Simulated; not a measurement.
# Vibrations of species on Al(111), part 2 of 2

Aim: bond lengths and vibrational modes of species bound on Al(111).

DFT PBE, scalar-relativistic, plane waves, PAW; PAW set soft_1.

So far. Step 3 (Letting the atoms settle: O at the fcc hollow site, 1 …): The largest force component left on a free atom is 0.58 meV/Å. Step 4 (Force constants among chosen sites: O at the fcc hollow …): The highest mode of the block lies at 653.8 cm⁻¹; the acoustic sum rule moved it by 0.0 cm⁻¹.

## Step 5: Letting the atoms settle: O at the fcc hollow site, 0.5 monolayer

The slab carries O at the fcc hollow site, 0.5 monolayer. Its plane takes the lattice constant of the bulk relaxed at this level. The lowest layers are held, and the other atoms relax. The program lengthens the typed cell of 23.3 Å along the normal to 40.3 Å, as its cut-off of the electrostatics needs, and moves no atom.

System of this step: O at the fcc hollow site, 0.5 monolayer on Al(111). The cell holds 9 atoms: 8 Al and 1 O. Its edges and angles: a = 5.715 Å, b = 2.857 Å, c = 40.294 Å, α = 90.0°, β = 90.0°, γ = 60.0°. It derives from Al. Vacuum lies along c.

File input.yaml:

```yaml
crystal:
  lattice:
    - [5.7146279101, 0.0, 0.0]
    - [1.4286619786, 2.4745030397, 0.0]
    - [0.0, 0.0, 23.250174427]
  atoms:
    - { symbol: Al, position: [0.0, 0.0, 0.322646] }
    - { symbol: Al, position: [0.5, 0.0, 0.322646] }
    - { symbol: Al, position: [0.166667, 0.333333, 0.422989] }
    - { symbol: Al, position: [0.666667, 0.333333, 0.422989] }
    - { symbol: Al, position: [0.833333, 0.666667, 0.523332] }
    - { symbol: Al, position: [0.333333, 0.666667, 0.523332] }
    - { symbol: Al, position: [0.0, 0.0, 0.623675] }
    - { symbol: Al, position: [0.5, 0.0, 0.623675] }
    - { symbol: O, position: [0.166667, 0.333333, 0.677354] }
  periodic: [true, true, false]
kpoints:
  mp_grid: { grid: [6, 12, 1] }
hamiltonian:
  xc: pbe
  pseudopotentials: { kind: paw, paw: { folder: soft_1 } }
scf:
  occupations: { method: methfessel_paxton, width: 0.15 }
output:
  forces: true
  eigenvalues: true
relax:
  adjacent_minimum: "off"
  f_tol: 0.003
  max_steps: 120
  constraints: [{ sites: [0, 1, 2, 3] }]
```

The run is started by

```console
$ dft run input.yaml --threads 8 --pin off --max-ram 20480MiB --backend cpu --events-out ev --progress --plain --runs-dir out
```

Numbers of over 12 decimals in the logs are rounded to 6 here.

What it wrote:

```text
[...]
Warning: crystal.lattice, of which some number shows no typed digit to judge by, misses the space group found at crystal.symmetry.tolerance 1.0e-5 by more than rounding, which is why this is a warning: the operation that it misses by the most changes a squared length by the fraction 4.42e-6, and from 1e-6 on that is taken for a strain and not for rounding. The run uses the lattice that is a stretch of the typed one,  [...]
[...]
atoms:
    - { symbol: Al, position: [0.0, 0.0, 0.186171] }
    - { symbol: Al, position: [0.500000, 0.0, 0.186171] }
    - { symbol: Al, position: [0.166667, 0.333333, 0.244070] }
    - { symbol: Al, position: [0.666667, 0.333333, 0.244070] }
    - { symbol: Al, position: [0.839765, 0.660235, 0.299452] }
    - { symbol: Al, position: [0.336118, 0.663882, 0.299282] }
    - { symbol: Al, position: [-0.025203, 0.025203, 0.359378] }
    - { symbol: Al, position: [0.498528, 0.00147218, 0.354289] }
    - { symbol: O, position: [0.167260, 0.332740, 0.375970] }
[key lines of the parts left out:]
SCF converged after 5 iterations
Free energy (F): -4867.924110 eV
Fermi energy:    -3.868544 eV
```

It took 75 s on 8 threads of Intel Xeon at 2.70GHz, shared host; peak memory 1.3 GiB.

The steps of the relaxation:

| step | energy less that of the first step (eV) | largest force component (eV/Å) |
| --- | --- | --- |
| 1 | 0.0000 | 4.0786 |
| 2 | -0.6687 | 2.5170 |
| 3 | -0.9605 | 1.2308 |
| 4 | -1.0489 | 0.0943 |
| 5 | -1.0513 | 0.0488 |
| 6 | -1.0517 | 0.0244 |
| 7 | -1.0517 | 0.0140 |
| 8 | -1.0518 | 0.0008 |
| 9 | -1.0518 | 0.0008 |

Forces are held to the 2 operations that the run works with; a distortion that breaks them can't arise in this run.

The atoms that moved most (Å):

| atom | dx | dy | dz | length |
| --- | --- | --- | --- | --- |
| O9 | 0.003 | -0.001 | -0.599 | 0.599 |
| Al8 | -0.006 | 0.004 | -0.225 | 0.225 |
| Al7 | -0.108 | 0.062 | -0.020 | 0.126 |
| Al6 | 0.012 | -0.007 | -0.108 | 0.109 |
| Al5 | 0.028 | -0.016 | -0.101 | 0.106 |

The largest force component left on a free atom is 0.82 meV/Å.

## Step 6: Modes of the chosen sites: O at the fcc hollow site, 0.5 monolayer

Only 3 sites are displaced (2 Al and 1 O), with their periodic images, and all others stay at rest. This gives the modes that are localised on these sites for less work than the whole matrix.

File input.yaml:

```yaml
crystal:
  lattice:
    - [5.7146224374, -3.1597e-06, 0.0]
    - [1.4286592423, 2.4745046195, 0.0]
    - [0.0, 0.0, 40.2940457413]
  atoms:
    - { symbol: Al, position: [0.0, 0.0, 0.186170826] }
    - { symbol: Al, position: [0.5, 0.0, 0.186170826] }
    - { symbol: Al, position: [0.166667, 0.333333, 0.2440700071] }
    - { symbol: Al, position: [0.666667, 0.333333, 0.2440700071] }
    - { symbol: Al, position: [0.8397649753, 0.6602350247, 0.2994523446] }
    - { symbol: Al, position: [0.3361177278, 0.6638822722, 0.2992819596] }
    - { symbol: Al, position: [-0.0252028878, 0.0252028878, 0.3593784149] }
    - { symbol: Al, position: [0.498527822, 0.001472178, 0.3542888612] }
    - { symbol: O, position: [0.1672598737, 0.3327401263, 0.3759695552] }
  periodic: [true, true, false]
kpoints:
  mp_grid: { grid: [6, 12, 1] }
hamiltonian:
  xc: pbe
  pseudopotentials: { kind: paw, paw: { folder: soft_1 } }
scf:
  occupations: { method: methfessel_paxton, width: 0.15 }
output:
  eigenvalues: true
phonons:
  method: fd
  supercell: [1, 1, 1]
  displaced_sites: [6, 7, 8]
  rigid_motions: translations
```

What it wrote:

```text
[...]
Crystal: 9 atoms, lattice volume = 569.793 Å³
Basis set: ecut = 420 eV, 11187 PW (Γ), exchange–correlation on 80×40×540 points (8 copies of the dense FFT grid, shifted against one another)
Bands: 24, of which v1, the nominal top of the filled ones, is band 15 counted from 1 (14 counted from 0)
Symmetry: 2 space group operations
k-points: 25 of 72 (time reversal used)
[...]
° read free of the cell's end (the report's vacuum.weakly_bound_levels)
[...]
force constants formed among 3 of 9 sites (Al 6, Al 7, O 8); the other 6 at rest. The modes move the named sites alone.
[...]
transpose residual: 1.6e-4 eV/Å²
[...]
unstable modes among the named sites: 0
  frequencies as built, with no sum rule (cm⁻¹): 74.92 81.80 150.45 200.86 206.72 269.78 530.91 548.53 566.20
  zero-point energy: 0.163050 eV/cell   skipped modes (ω ≤ 0): 0
[...]
[key lines of the parts left out:]
SCF converged after 12 iterations
Free energy (F): -4867.924110 eV
Fermi energy:    -3.868549 eV
```

The job ended after 100 s (8 threads; peak memory 1.5 GiB).

The other atoms of the cell are at rest; shares are of the kinetic energy, a minus sign marks an imaginary mode, and where like sites share a mode the one named is one choice of several. Modes of the displaced sites:

| mode | frequency (cm⁻¹) | share of Al (%) | share of O (%) | site with the largest share | its share (%) |
| --- | --- | --- | --- | --- | --- |
| 1 | 74.9 | 79 | 21 | Al7 | 44 |
| 2 | 81.8 | 76 | 24 | Al7 | 42 |
| 3 | 150.5 | 76 | 24 | Al7 | 70 |
| 4 | 200.9 | 88 | 12 | Al8 | 66 |
| 5 | 206.7 | 91 | 9 | Al8 | 76 |
| 6 | 269.8 | 69 | 31 | Al8 | 38 |
| 7 | 530.9 | 27 | 73 | O9 | 73 |
| 8 | 548.5 | 36 | 64 | O9 | 64 |
| 9 | 566.2 | 57 | 43 | O9 | 43 |

The same force constants with another mass on the added atoms, against the natural mean mass; listed are the real modes with at least half of their motion on these atoms, followed through small steps of mass, less those that pass through avoided crossings, where the squared overlap of new and old mass-weighted patterns is under 0.8. Modes after a change of mass:

| substitution | mode | frequency (cm⁻¹) | after (cm⁻¹) | ratio |
| --- | --- | --- | --- | --- |
| 18O | 7 | 530.9 | 509.0 | 1.043 |
| 18O | 8 | 548.5 | 528.7 | 1.038 |

The highest mode of the block lies at 566.2 cm⁻¹; the acoustic sum rule moved it by 0.0 cm⁻¹.

## Step 7: Letting the atoms settle: O at the fcc hollow site, 0.25 monolayer

The slab carries O at the fcc hollow site, 0.25 monolayer. Its plane takes the lattice constant of the bulk relaxed at this level. The lowest layers are held, and the other atoms relax. The program lengthens the typed cell of 23.3 Å along the normal to 40.3 Å, as its cut-off of the electrostatics needs, and moves no atom.

System of this step: O at the fcc hollow site, 0.25 monolayer on Al(111). The cell holds 17 atoms: 16 Al and 1 O. Its edges and angles: a = 5.715 Å, b = 5.715 Å, c = 40.294 Å, α = 90.0°, β = 90.0°, γ = 60.0°. It derives from Al. Vacuum lies along c.

File input.yaml:

```yaml
crystal:
  lattice:
    - [5.7146279101, 0.0, 0.0]
    - [2.8573139551, 4.9490160815, 0.0]
    - [0.0, 0.0, 23.250174427]
  atoms:
    - { symbol: Al, position: [0.0, 0.0, 0.322646] }
    - { symbol: Al, position: [0.5, 0.0, 0.322646] }
    - { symbol: Al, position: [0.0, 0.5, 0.322646] }
    - { symbol: Al, position: [0.5, 0.5, 0.322646] }
    - { symbol: Al, position: [0.166667, 0.166667, 0.422989] }
    - { symbol: Al, position: [0.666667, 0.166667, 0.422989] }
    - { symbol: Al, position: [0.166667, 0.666667, 0.422989] }
    - { symbol: Al, position: [0.666667, 0.666667, 0.422989] }
    - { symbol: Al, position: [0.833333, 0.333333, 0.523332] }
    - { symbol: Al, position: [0.333333, 0.333333, 0.523332] }
    - { symbol: Al, position: [0.833333, 0.833333, 0.523332] }
    - { symbol: Al, position: [0.333333, 0.833333, 0.523332] }
    - { symbol: Al, position: [0.0, 0.0, 0.623675] }
    - { symbol: Al, position: [0.5, 0.0, 0.623675] }
    - { symbol: Al, position: [0.0, 0.5, 0.623675] }
    - { symbol: Al, position: [0.5, 0.5, 0.623675] }
    - { symbol: O, position: [0.166667, 0.166667, 0.677354] }
  periodic: [true, true, false]
kpoints:
  mp_grid: { grid: [6, 6, 1] }
hamiltonian:
  xc: pbe
  pseudopotentials: { kind: paw, paw: { folder: soft_1 } }
scf:
  occupations: { method: methfessel_paxton, width: 0.15 }
output:
  forces: true
  eigenvalues: true
relax:
  adjacent_minimum: "off"
  f_tol: 0.003
  max_steps: 120
  constraints: [{ sites: [0, 1, 2, 3, 4, 5, 6, 7] }]
```

What it wrote:

```text
[...]
Crystal: 17 atoms, lattice volume = 1139.588 Å³
Basis set: ecut = 420 eV, 22395 PW (Γ), exchange–correlation on 80×80×540 points (8 copies of the dense FFT grid, shifted against one another)
Bands: 44, of which v1, the nominal top of the filled ones, is band 27 counted from 1 (26 counted from 0)
Symmetry: 6 space group operations
[...]
k-points: 7 of 36 (time reversal used)
[...]
- { symbol: Al, position: [0.666667, 0.166667, 0.244070] }
    - { symbol: Al, position: [0.166667, 0.666667, 0.244070] }
    - { symbol: Al, position: [0.666667, 0.666667, 0.244070] }
[...]
- { symbol: Al, position: [-0.00515963, -0.00515963, 0.360494] }
    - { symbol: Al, position: [0.510319, -0.00515963, 0.360494] }
    - { symbol: Al, position: [-0.00515963, 0.510319, 0.360494] }
    - { symbol: Al, position: [0.500000, 0.500000, 0.354941] }
    - { symbol: O, position: [0.166667, 0.166667, 0.379418] }
[key lines of the parts left out:]
SCF converged after 3 iterations
Free energy (F): -9166.270814 eV
Fermi energy:    -3.987486 eV
```

Wall time 70 s (8 threads); peak memory 1.9 GiB; 7.9 min of CPU time.

The steps of the relaxation:

| step | energy less that of the first step (eV) | largest force component (eV/Å) |
| --- | --- | --- |
| 1 | 0.0000 | 3.1565 |
| 2 | -0.4863 | 2.0473 |
| 3 | -0.7338 | 0.4993 |
| 4 | -0.7574 | 0.3594 |
| 5 | -0.7664 | 0.0233 |
| 6 | -0.7664 | 0.0017 |
| 7 | -0.7664 | 0.0017 |

The run keeps the 6 symmetry operations that it works with, so distortions that break them were not tested.

The atoms that moved most (Å):

| atom | dx | dy | dz | length |
| --- | --- | --- | --- | --- |
| O17 | 0.000 | 0.000 | -0.460 | 0.460 |
| Al16 | 0.000 | 0.000 | -0.199 | 0.199 |
| Al13 | -0.044 | -0.026 | 0.025 | 0.057 |
| Al15 | 0.000 | 0.051 | 0.025 | 0.057 |
| Al14 | 0.044 | -0.026 | 0.025 | 0.057 |
| Al12 | 0.000 | 0.025 | -0.044 | 0.050 |
| Al9 | 0.022 | -0.013 | -0.044 | 0.050 |
| Al10 | -0.022 | -0.013 | -0.044 | 0.050 |

The largest force component left on a free atom is 1.7 meV/Å.

## Step 8: Modes of the chosen sites: O at the fcc hollow site, 0.25 monolayer

Only 4 sites are displaced (3 Al and 1 O), with their periodic images, and all others stay at rest. This gives the modes that are localised on these sites for less work than the whole matrix.

File input.yaml:

```yaml
crystal:
  lattice:
    - [5.7146297219, 0.0, 0.0]
    - [2.857314861, 4.9490145124, 0.0]
    - [0.0, 0.0, 40.2940457413]
  atoms:
    - { symbol: Al, position: [0.0, 0.0, 0.186170826] }
    - { symbol: Al, position: [0.5, 0.0, 0.186170826] }
    - { symbol: Al, position: [0.0, 0.5, 0.186170826] }
    - { symbol: Al, position: [0.5, 0.5, 0.186170826] }
    - { symbol: Al, position: [0.1666666667, 0.1666666667, 0.2440700071] }
    - { symbol: Al, position: [0.6666666667, 0.1666666667, 0.2440700071] }
    - { symbol: Al, position: [0.1666666667, 0.6666666667, 0.2440700071] }
    - { symbol: Al, position: [0.6666666667, 0.6666666667, 0.2440700071] }
    - { symbol: Al, position: [0.8383940454, 0.3308029773, 0.3008874837] }
    - { symbol: Al, position: [0.3308029773, 0.3308029773, 0.3008874837] }
    - { symbol: Al, position: [0.8333333333, 0.8333333333, 0.3007683582] }
    - { symbol: Al, position: [0.3308029773, 0.8383940454, 0.3008874837] }
    - { symbol: Al, position: [-0.0051596259, -0.0051596259, 0.3604936571] }
    - { symbol: Al, position: [0.5103192517, -0.0051596259, 0.3604936571] }
    - { symbol: Al, position: [-0.0051596259, 0.5103192517, 0.3604936571] }
    - { symbol: Al, position: [0.5, 0.5, 0.3549410273] }
    - { symbol: O, position: [0.1666666667, 0.1666666667, 0.3794183355] }
  periodic: [true, true, false]
kpoints:
  mp_grid: { grid: [6, 6, 1] }
hamiltonian:
  xc: pbe
  pseudopotentials: { kind: paw, paw: { folder: soft_1 } }
scf:
  occupations: { method: methfessel_paxton, width: 0.15 }
output:
  eigenvalues: true
phonons:
  method: fd
  supercell: [1, 1, 1]
  displaced_sites: [12, 13, 14, 16]
  rigid_motions: translations
```

What it wrote:

```text
[...]
Crystal: 17 atoms, lattice volume = 1139.588 Å³
Basis set: ecut = 420 eV, 22395 PW (Γ), exchange–correlation on 80×80×540 points (8 copies of the dense FFT grid, shifted against one another)
Bands: 44, of which v1, the nominal top of the filled ones, is band 27 counted from 1 (26 counted from 0)
Symmetry: 6 space group operations
k-points: 7 of 36 (time reversal used)
[...]
force constants formed among 4 of 17 sites (Al 12, Al 13, Al 14, O 16); the other 13 at rest. The modes move the named sites alone.
[...]
transpose residual: 1.6e-4 eV/Å²
[...]
unstable modes among the named sites: 0
  frequencies as built, with no sum rule (cm⁻¹): 118.46 118.46 129.53 145.77 163.23 163.23 240.98 243.82 243.82 499.91 499.91 528.11
  zero-point energy: 0.191881 eV/cell   skipped modes (ω ≤ 0): 0
[...]
[key lines of the parts left out:]
SCF converged after 13 iterations
Free energy (F): -9166.270814 eV
Fermi energy:    -3.987487 eV
```

Elapsed: 88 s, on 8 threads; peak memory 2.6 GiB; 10 min of CPU time.

The other atoms of the cell are at rest; shares are of the kinetic energy, a minus sign marks an imaginary mode, and where like sites share a mode the one named is one choice of several. Modes of the displaced sites:

| mode | frequency (cm⁻¹) | share of Al (%) | share of O (%) | site with the largest share | its share (%) |
| --- | --- | --- | --- | --- | --- |
| 1 | 118.5 | 84 | 16 | Al15 | 39 |
| 2 | 118.5 | 84 | 16 | Al14 | 33 |
| 3 | 129.5 | 100 | 0 | Al14 | 33 |
| 4 | 145.8 | 85 | 15 | Al15 | 28 |
| 5 | 163.2 | 95 | 5 | Al13 | 47 |
| 6 | 163.2 | 95 | 5 | Al15 | 62 |
| 7 | 241.0 | 52 | 48 | O17 | 48 |
| 8 | 243.8 | 90 | 10 | Al15 | 47 |
| 9 | 243.8 | 90 | 10 | Al14 | 39 |
| 10 | 499.9 | 31 | 69 | O17 | 69 |
| 11 | 499.9 | 31 | 69 | O17 | 69 |
| 12 | 528.1 | 62 | 38 | O17 | 38 |

The same force constants with another mass on the added atoms, against the natural mean mass; listed are the real modes with at least half of their motion on these atoms, followed through small steps of mass, less those that pass through avoided crossings, where the squared overlap of new and old mass-weighted patterns is under 0.8. Modes after a change of mass:

| substitution | mode | frequency (cm⁻¹) | after (cm⁻¹) | ratio |
| --- | --- | --- | --- | --- |
| 18O | 10 | 499.9 | 480.3 | 1.041 |
| 18O | 11 | 499.9 | 480.3 | 1.041 |

The highest mode of the block lies at 528.1 cm⁻¹; the acoustic sum rule moved it by 0.0 cm⁻¹.

## Step 9: All members side by side

The members are set side by side.

The anchoring bond is the shortest distance from the first added atom to the slab, and like atoms elsewhere in the cell can differ; degenerate modes stand as often as they occur. The species side by side:

| species | coverage (monolayer) | anchoring bond | its length (Å) | highest level (cm⁻¹) | second (cm⁻¹) | third (cm⁻¹) |
| --- | --- | --- | --- | --- | --- | --- |
| O at the fcc hollow site | 1 | O-Al | 1.802 | 653.8 | 640.9 | 640.9 |
| O at the fcc hollow site | 0.5 | O-Al | 1.843 | 566.2 | 548.5 | 530.9 |
| O at the fcc hollow site | 0.25 | O-Al | 1.864 | 528.1 | 499.9 | 499.9 |

## Step 10: Outcome

| Quantity | Value |
| --- | --- |
| highest mode of the block of 2 sites, O at the fcc hollow site, 1 monolayer | 653.8 cm⁻¹ |
| highest mode of the block of 3 sites, O at the fcc hollow site, 0.5 monolayer | 566.2 cm⁻¹ |
| highest mode of the block of 4 sites, O at the fcc hollow site, 0.25 monolayer | 528.1 cm⁻¹ |

In words: With O at the fcc hollow site, 1 monolayer the highest mode of the block lies at 654 cm⁻¹, 61 % on O and 39 % on Al. With O at the fcc hollow site, 0.5 monolayer the highest mode of the block lies at 566 cm⁻¹, 57 % on Al and 43 % on O. With O at the fcc hollow site, 0.25 monolayer the highest mode of the block lies at 528 cm⁻¹, 62 % on Al and 38 % on O. With all atoms beyond the displaced ones at rest, modes that spread into the slab are only rough; stretches of light atoms, well above the modes of the substrate atoms, are the least affected. Periodic images of the cell move in phase at the zone centre, so coupling to the images is part of these frequencies. These are harmonic frequencies at zero temperature: anharmonic shifts, linewidths and thermal expansion are left out.

[Logs are printed without paths, hosts, clocks, repeated set-up lines and the standing remarks that a program may print on its own settings, such as how far it seeks lower states.]

[Hosts, paths, dates, database ids (printed as entryN), source tags and the programs' standing remarks are cut or masked in the printed files.]
